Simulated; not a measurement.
**SnS in R3m**

Space group R3m, hexagonal axes (No. 160); a = b = 4.126 Å, c = 10.261 Å, α = β = 90.00°, γ = 120.00°

```csv
atom,site,symmetry,x,y,z
Sn,3a,3m,0.0000,0.0000,0.2409
S,3a,3m,0.0000,0.0000,0.7591
```

Question: What layers does a cut along (100) meet, and what is the surface unit cell?

Answer: Surface mesh 4.126 Å × 10.261 Å, angle 90.0°, area 42.34 Å². The stacking repeats (up to a lateral shift) every 1.191 Å. Layers (atoms within 0.1 Å grouped), per mesh:

```tsv
layer	height (Å)	atoms	gap to next (Å)
1	0.00	S Sn	1.19
```

Cell and atoms are relaxed ones (PBE, not spin-polarised, no dispersion term). These elements were put into this structure type; it need not be a real phase. Worked out with spglib and pymatgen to 0.01 Å.
